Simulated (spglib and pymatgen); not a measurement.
## BaY₂F₈ structure problem

Space group C2/m (No. 12); a = 6.980 Å, b = 10.513 Å, c = 4.266 Å, α = γ = 90.00°, β = 99.75°

```csv
atom,site,symmetry,x,y,z
Ba,2c,2/m,0.5000,0.5000,0.5000
Y,4g,2,0.0000,0.3240,0.0000
F,8j,1,0.1874,0.1400,0.0635
F,4i,m,0.1081,0.5000,0.2777
F,4h,2,0.5000,0.2407,0.5000
```

**Question.** Which reflections appear in the electron diffraction pattern down [101]?

**Answer.** one of each Friedel pair, out to 0.76 1/Å (kinematic intensities, thin crystal, no double diffraction; above 0.5 % of the strongest):

```tsv
hkl	g (1/Å)	d (Å)	I (%)
1 1 -1	0.274	3.650	95
1 -1 -1	0.274	3.650	95
040	0.380	2.628	9.5
1 3 -1	0.384	2.604	2.2
1 -3 -1	0.384	2.604	2.2
2 0 -2	0.514	1.946	100
1 5 -1	0.541	1.850	69
1 -5 -1	0.541	1.850	69
2 2 -2	0.548	1.825	3.6
2 -2 -2	0.548	1.825	3.6
060	0.571	1.752	94
2 4 -2	0.639	1.564	5.5
2 -4 -2	0.639	1.564	5.5
1 7 -1	0.714	1.401	5.9
1 -7 -1	0.714	1.401	5.9
080	0.761	1.314	11
```

Coordinates from mp-768240 of the Materials Project (computed, not measured). Worked out with spglib and pymatgen to 0.01 Å.
